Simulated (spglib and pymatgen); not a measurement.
**NaSr2OsO6: a form to analyse**

```
CELL_PARAMETERS angstrom
      0.00000     4.09288     4.09288
      4.09288     0.00000     4.09288
      4.09288     4.09288     0.00000
ATOMIC_POSITIONS crystal
  Na 0.50000 0.50000 0.50000
  Sr 0.25000 0.25000 0.25000
  Sr 0.75000 0.75000 0.75000
  Os 0.00000 0.00000 0.00000
  O  0.76822 0.23178 0.23178
  O  0.23178 0.76822 0.76822
  O  0.23178 0.76822 0.23178
  O  0.76822 0.23178 0.76822
  O  0.23178 0.23178 0.76822
  O  0.76822 0.76822 0.23178
```

Task: Convert this structure to an XYZ file.

Result: 
```xyz
10
Lattice="0.0000 4.0929 4.0929 4.0929 0.0000 4.0929 4.0929 4.0929 0.0000" Properties=species:S:1:pos:R:3 pbc="T T T"
Na     4.0929     4.0929     4.0929
Sr     2.0464     2.0464     2.0464
Sr     6.1393     6.1393     6.1393
Os     0.0000     0.0000     0.0000
O      1.8973     4.0929     4.0929
O      6.2885     4.0929     4.0929
O      4.0929     1.8973     4.0929
O      4.0929     6.2885     4.0929
O      4.0929     4.0929     1.8973
O      4.0929     4.0929     6.2885
```

The structure is the DFT-relaxed one (GGA, GGA+U or r2SCAN) of Materials Project entry mp-1205676. By spglib and pymatgen, symprec 0.01 Å.
